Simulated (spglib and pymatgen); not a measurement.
KLaSiS$_{4}$ structure problem

The cell below is in an arbitrary setting: basis, origin, orientation and order of atoms are not standard.

```yaml
crystal:
  lattice:
    - [-1.50326, 8.43707, 3.85005]
    - [-6.17139, 1.29376, -9.64195]
    - [-5.35670, 3.76922, 1.11378]
  atoms:
    - { symbol: K, position: [0.06987, 0.58471, 0.24242] }
    - { symbol: K, position: [0.43741, 0.45225, 0.46068] }
    - { symbol: La, position: [0.95147, 0.96631, 0.47213] }
    - { symbol: La, position: [0.55581, 0.07065, 0.23097] }
    - { symbol: S, position: [0.67027, 0.68511, 0.67904] }
    - { symbol: S, position: [0.83701, 0.35185, 0.02406] }
    - { symbol: S, position: [0.47448, 0.24037, 0.90284] }
    - { symbol: S, position: [0.03280, 0.79659, 0.80026] }
    - { symbol: S, position: [0.44240, 0.95724, 0.83043] }
    - { symbol: S, position: [0.06488, 0.07972, 0.87267] }
    - { symbol: S, position: [0.97658, 0.24037, 0.40074] }
    - { symbol: S, position: [0.53070, 0.79659, 0.30236] }
    - { symbol: Si, position: [0.82095, 0.83579, 0.18227] }
    - { symbol: Si, position: [0.68633, 0.20117, 0.52083] }
```

Q: Reduce this cell to its standard setting and name the space group.

A: Monoclinic, point group 2/m, Pearson symbol mP14; the primitive cell holds 14 atoms. Sites, in one of the equivalent choices of origin:

Space group P2₁/m (No. 11); a = 6.644 Å, b = 6.643 Å, c = 8.852 Å, α = γ = 90.00°, β = 106.75°

```json
[
 {"atom": "K", "site": "2e", "symmetry": "m", "x": "0.2733", "y": "0.7500", "z": "0.0662"},
 {"atom": "La", "site": "2e", "symmetry": "m", "x": "0.7662", "y": "0.2500", "z": "0.4478"},
 {"atom": "Si", "site": "2e", "symmetry": "m", "x": "0.2153", "y": "0.2500", "z": "0.3173"},
 {"atom": "S", "site": "4f", "symmetry": "1", "x": "0.0060", "y": "0.5010", "z": "0.2781"},
 {"atom": "S", "site": "2e", "symmetry": "m", "x": "0.4107", "y": "0.2500", "z": "0.1666"},
 {"atom": "S", "site": "2e", "symmetry": "m", "x": "0.3936", "y": "0.2500", "z": "0.5612"}
]
```

Structure: Materials Project mp-12924, relaxed with DFT. (spglib and pymatgen; tolerance 0.01 Å.)
